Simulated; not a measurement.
PBE against CCSD(T) for [AlF]+. Each level is taken at its own relaxed geometries (where no basis is named, def2-TZVP; correlated levels with the program's default frozen cores; DFT functionals carry a dispersion term only where D3 is named; B3LYP without a tag has the VWN-RPA local term).

The structure compared is the lowest at CCSD(T) among those that both levels reach and that pass the checks made (modes over 15 cm⁻¹, clear bonding, no singlet with degenerate open orbitals and, where defined, T1 under 0.022 for singlets or 0.03 for open shells and <S²> within 0.1 of the pure value). Its geometry at PBE:

```xyz
2

Al    -0.4392    -0.3511    -0.5848
F      0.4392     0.3511     0.5848
```
Charge +1, spin multiplicity 2.

```csv
quantity,B3LYP/6-31G*,HF/STO-3G,PBE,r2SCAN,B3LYP (VWN5),PBE0,MP2/6-31G*,CCSD(T)
mean F–Al bond of the doublet (Å),1.620,1.595,1.623,1.604,1.609,1.601,1.619,?
highest mode of the doublet (cm⁻¹),925,903,886,936,920,940,959,?
```

Question: Estimate the withheld CCSD(T) values from the levels shown.

Answer: 
- mean F–Al bond of the doublet (Å), CCSD(T): 1.603
- highest mode of the doublet (cm⁻¹), CCSD(T): 951

PBE − CCSD(T): mean F–Al bond of the doublet (Å) +0.019; highest mode of the doublet (cm⁻¹) -65.

Open shells are unrestricted. CCSD(T) started from a stationary point reached with PBE0/def2-TZVP. Multiplicity 4 is left out (unconverged or unlike at the two levels, or too high above the lowest end found). The multiplicity alone is fixed; the levels may sit in different spatial states. 

CCSD(T) is a level with limits of its own, so these are differences from it and not errors. Differences are taken before rounding.
Like structures have the same bonds, angles within 12° and torsions within 30°; open shells and d-metal species must also agree within 0.045 Å and 12 % in the top mode, and such a diatomic may not be both longer by over 0.015 Å and stiffer by over 3 % at one level, to screen out the grossest mismatches of electronic state.
Bonds are judged by distance (1.2 times the sum of covalent radii, 1.32 for bridging hydrogen, 1.5 where pieces are held stiffly; atoms across a flat four-ring of two O, N, S or halogen bridges, and doubly bridged s-block atoms, are not joined).
